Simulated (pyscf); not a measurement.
**•H₂C–CH₂–SH, doublet**

Gas-phase minimum from PySCF at ωB97X-D3(BJ)/def2-SVP, one conformer. •H₂C–CH₂–SH lies 16.1 kcal/mol over its isomer H₃C–CH₂–S•, and others may lie lower still (electronic energy, ωB97M-D3(BJ)). 

```
C
H 1 1.0996
H 1 1.1018 2 107.84
C 1 1.4791 2 112.61 3 -123.97
H 4 1.0937 1 119.89 2 164.66
H 4 1.0942 5 118.11 1 -165.82
S 1 1.8489 2 108.67 3 111.18
H 7 1.3468 1 96.25 2 63.93
```
Charge 0, spin multiplicity 2.

Properties at ωB97X-D3(BJ)/def2-SVP:

Harmonic wavenumbers, unscaled: 183, 252, 304, 572, 675, 736, 883, 1093, 1102, 1248, 1261, 1441, 1477, 2757, 3099, 3168, 3172, 3290 cm⁻¹
Zero-point energy: 38.2 kcal/mol
Rotational symmetry number: 1
Entropy of this conformer at 298 K and 1 atm, rigid rotor and harmonic oscillator, modes under 100 cm⁻¹ raised to 100: 292.7 J/(mol K)
Dipole moment: 1.34 D
Spin expectation value S2: 0.755

Single-point totals, which compare only within one level (frozen core for MP2 and CC):

```csv
level,total energy (hartree)
ωB97X-D3(BJ)/def2-TZVP,-477.44385
PBE/def2-TZVP,-477.10166
r²SCAN/def2-TZVP,-477.31120
B3LYP-D3(BJ)/def2-TZVP,-477.41984
PBE0-D3(BJ)/def2-TZVP,-477.15338
M06-2X/def2-TZVP,-477.32194
ωB97M-D3(BJ)/def2-TZVP,-477.45150
UHF/def2-TZVPP,-476.16957
MP2/def2-TZVPP,-476.66840
CCSD/def2-TZVPP,-476.71349
CCSD(T)/def2-TZVPP,-476.73580
```

Soft torsions are taken as harmonic, which can shift the entropy by several J/(mol K). The CCSD(T) − MP2 part came from the unnamed code, without density fitting, on the same reference.
